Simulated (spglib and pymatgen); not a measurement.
Space group Pnma (No. 62); a = 9.3898 Å, b = 2.7785 Å, c = 11.1677 Å, α = β = γ = 90.00°

```
atom  site  symmetry       x       y       z
----  ----  --------  ------  ------  ------
Na      4c       .m.  0.2409  0.2500  0.3439
Ru      4c       .m.  0.0600  0.2500  0.1167
Ru      4c       .m.  0.0850  0.2500  0.6053
O       4c       .m.  0.2086  0.7500  0.1606
O       4c       .m.  0.1113  0.7500  0.4728
O       4c       .m.  0.4724  0.2500  0.2225
O       4c       .m.  0.0864  0.2500  0.9367
```

### Question
Expand the sites to the full conventional cell.

### Answer
28 atoms, in fractional coordinates:

```tsv
atom	x	y	z
Na	0.2409	0.2500	0.3439
Na	0.2591	0.7500	0.8439
Na	0.7409	0.2500	0.1561
Na	0.7591	0.7500	0.6561
Ru	0.0600	0.2500	0.1167
Ru	0.4400	0.7500	0.6167
Ru	0.5600	0.2500	0.3833
Ru	0.9400	0.7500	0.8833
Ru	0.0850	0.2500	0.6053
Ru	0.4150	0.7500	0.1053
Ru	0.5850	0.2500	0.8947
Ru	0.9150	0.7500	0.3947
O	0.2086	0.7500	0.1606
O	0.2914	0.2500	0.6606
O	0.7086	0.7500	0.3394
O	0.7914	0.2500	0.8394
O	0.1113	0.7500	0.4728
O	0.3887	0.2500	0.9728
O	0.6113	0.7500	0.0272
O	0.8887	0.2500	0.5272
O	0.0276	0.7500	0.7225
O	0.4724	0.2500	0.2225
O	0.5276	0.7500	0.7775
O	0.9724	0.2500	0.2775
O	0.0864	0.2500	0.9367
O	0.4136	0.7500	0.4367
O	0.5864	0.2500	0.5633
O	0.9136	0.7500	0.0633
```

The structure is the DFT-relaxed one (GGA, GGA+U or r2SCAN) of Materials Project entry mp-1193175. (spglib and pymatgen; tolerance 0.01 Å.)
